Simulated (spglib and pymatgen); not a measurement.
# Rb₂NaMoCl₆ in Fm-3m

Space group Fm-3m (No. 225); a = b = c = 10.459 Å, α = β = γ = 90.00°

| atom | site | symmetry | x | y | z |
|---|---|---|---|---|---|
| Rb | 8c | -43m | 0.2500 | 0.2500 | 0.2500 |
| Na | 4b | m-3m | 0.5000 | 0.5000 | 0.5000 |
| Mo | 4a | m-3m | 0.0000 | 0.0000 | 0.0000 |
| Cl | 24e | 4m.m | 0.0000 | 0.0000 | 0.2355 |

Question: Decompose the zone-centre vibrations into irreducible representations and say which are IR or Raman active.

Answer: Point group m-3m, 10 atoms in the primitive cell, 30 modes. Γ = A1g + Eg + T1g + 2T2g + 5T1u + T2u. Acoustic: T1u. IR active: 4T1u. Raman active: A1g + Eg + 2T2g. Silent: T1g + T2u. (Labels as in phonopy's character tables, standard setting.)

The structure is the DFT-relaxed one (GGA, GGA+U or r2SCAN) of Materials Project entry mp-1110678. Worked out with spglib and pymatgen to 0.01 Å.
